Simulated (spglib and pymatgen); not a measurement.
# Ba₆Mg₇H₂₆ in Immm

Space group Immm (No. 71); a = 5.798 Å, b = 11.940 Å, c = 14.944 Å, α = β = γ = 90.00°

```tsv
atom	site	symmetry	x	y	z
Ba	8l	m..	0.0000	0.2405	0.3525
Ba	4i	mm2	0.0000	0.0000	0.1438
Mg	4j	mm2	0.0000	0.5000	0.2181
Mg	4g	m2m	0.0000	0.2419	0.0000
Mg	4f	2mm	0.2459	0.0000	0.5000
Mg	2b	mmm	0.5000	0.0000	0.0000
H	16o	1	0.2697	0.1117	0.2548
H	8n	..m	0.2498	0.1147	0.0000
H	8n	..m	0.2639	0.3380	0.0000
H	8l	m..	0.0000	0.2251	0.1268
H	4i	mm2	0.0000	0.0000	0.4112
H	4j	mm2	0.0000	0.5000	0.0867
H	4j	mm2	0.5000	0.0000	0.1287
```

Q: Describe the stacking of atomic layers parallel to (010) and the surface mesh of an ideal cut.

A: Surface mesh 5.798 Å × 14.944 Å, angle 90.0°, area 86.64 Å². The stacking repeats (up to a lateral shift) every 5.970 Å. Layers (atoms within 0.1 Å grouped), per mesh:

```csv
layer,height (Å),atoms,gap to next (Å)
1,0.00,Ba2 H6 Mg5,1.35
2,1.35,H6,0.59
3,1.93,H2,0.75
4,2.69,H2,0.19
5,2.88,Ba2 Mg,0.22
6,3.09,Mg Ba2,0.19
7,3.28,H2,0.75
8,4.04,H2,0.59
9,4.62,H6,1.35
```

Coordinates from mp-697671 of the Materials Project (computed, not measured). (spglib and pymatgen; tolerance 0.01 Å.)
